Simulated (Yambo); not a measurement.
Yambo run on PbS (space group Cmcm, No. 63). The wavefunctions come from this Quantum ESPRESSO step (PBE, PseudoDojo stringent norm-conserving files, scalar-relativistic):

```
&CONTROL
  calculation = 'nscf'
  pseudo_dir = './pseudo'
  outdir = './out'
/
&SYSTEM
  ibrav = 0
  nat = 4
  ntyp = 2
  ecutwfc = 88.0
  ecutrho = 352.0
  occupations = 'fixed'
  force_symmorphic = .true.
  nbnd = 303
/
&ELECTRONS
  conv_thr = 4e-09
  diago_full_acc = .true.
  diago_thr_init = 1e-08
/
ATOMIC_SPECIES
S 32.0600 S.upf
Pb 207.2000 Pb.upf
CELL_PARAMETERS angstrom
  2.053421860000  -5.808429640000   0.000000000000
  2.053421860000   5.808429640000   0.000000000000
  0.000000000000   0.000000000000   4.267933891000
ATOMIC_POSITIONS crystal
S   0.640077632400   0.359922367600   0.750000000000
S   0.359922367600   0.640077632400   0.250000000000
Pb   0.873145883900   0.126854116100   0.750000000000
Pb   0.126854116100   0.873145883900   0.250000000000
K_POINTS automatic
4 4 2 0 0 0
```

Yambo input:

```
rim_cut
gw0
dyson
el_el_corr
HF_and_locXC
ppa
em1d
RandQpts= 1000000
RandGvec= 1 Ry
EXXRLvcs= 88 Ry
VXCRLvcs= 352 Ry
Chimod= "HARTREE"
% BndsRnXp
 9 | 302 |
%
NGsBlkXp= 12 Ry
% LongDrXp
 1.0 | 1.0 | 1.0 |
%
PPAPntXp= 27.2114 eV
% GbndRnge
 1 | 302 |
%
GTermKind= "BG"
DysSolver= "n"
ExtendOut
% QPkrange
 1 | 1 | 28 | 29 |
 2 | 2 | 28 | 29 |
 6 | 6 | 28 | 29 |
 13 | 13 | 28 | 29 |
%
```

k points by index: 1 = Γ, 2 = (0, 0, -0.5), 6 = (0, -0.5, -0.5), 13 = (-0.5, -0.5, 0).

The o-*.qp file then holds:

```
#    K-point    Band    Eo [eV]    E [eV]    E-Eo [eV]    Vxc [eV]    Vnlxc [eV]    Sc|Eo [eV]    Sc|E [eV]    dSc/dw|Eo [eV]    Re(Z)    Im(Z)
#
    1    28    -0.594344    -1.305817    -0.711473    -12.94569    -15.44170    1.579181    1.784536    -7.853040    0.776037    -0.001473
    1    29    4.590182    4.596399    0.006216    -11.55605    -7.150242    -4.398030    -4.399590    -7.149370    0.791921    0.002907
    2    28    0.000000    -0.564855    -0.564855    -13.52398    -15.13013    0.886613    1.041299    -7.450893    0.785041    -0.001380
    2    29    1.814066    1.739937    -0.074129    -10.69246    -7.260843    -3.523242    -3.505750    -6.428748    0.808894    -0.001274
    6    28    -1.399918    -2.124278    -0.724360    -12.67473    -15.35808    1.750051    1.958986    -7.847600    0.776157    -0.001637
    6    29    3.375531    3.354506    -0.021026    -10.89108    -6.952145    -3.965100    -3.959963    -6.659981    0.803374    -0.457666E-3
    13    28    -0.578219    -1.234399    -0.656180    -12.90578    -15.09934    1.350668    1.537377    -7.741641    0.778510    -0.001436
    13    29    1.274110    1.200532    -0.073578    -10.80192    -7.574280    -3.318210    -3.301221    -6.290574    0.812231    -0.001264
```
(The two width columns are left out.) Convergence of these settings isn't established.

Spin-orbit coupling is not included.

Geometry relaxed with PBE+D3(BJ).

This is not the ordinary phase of the substance; no match was found in the copy of COD used, and its stability was not checked.
